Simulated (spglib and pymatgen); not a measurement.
## Nd₃InN in Pm-3m

Space group Pm-3m (No. 221); a = b = c = 5.028 Å, α = β = γ = 90.00°

| atom | site | symmetry | x | y | z |
|---|---|---|---|---|---|
| Nd | 3c | 4/mm.m | 0.0000 | 0.5000 | 0.5000 |
| In | 1a | m-3m | 0.0000 | 0.0000 | 0.0000 |
| N | 1b | m-3m | 0.5000 | 0.5000 | 0.5000 |

### Question
Describe the stacking of atomic layers parallel to (111) and the surface mesh of an ideal cut.

### Answer
Surface mesh 7.111 Å × 7.111 Å, angle 120.0°, area 43.79 Å². The stacking repeats (up to a lateral shift) every 2.903 Å. Layers (atoms within 0.1 Å grouped), per mesh:

| layer | height (Å) | atoms | gap to next (Å) |
|---|---|---|---|
| 1 | 0.00 | N | 1.45 |
| 2 | 1.45 | In Nd3 | 1.45 |

Structure: Materials Project mp-21022, relaxed with DFT. Analysis: spglib and pymatgen, 0.01 Å.
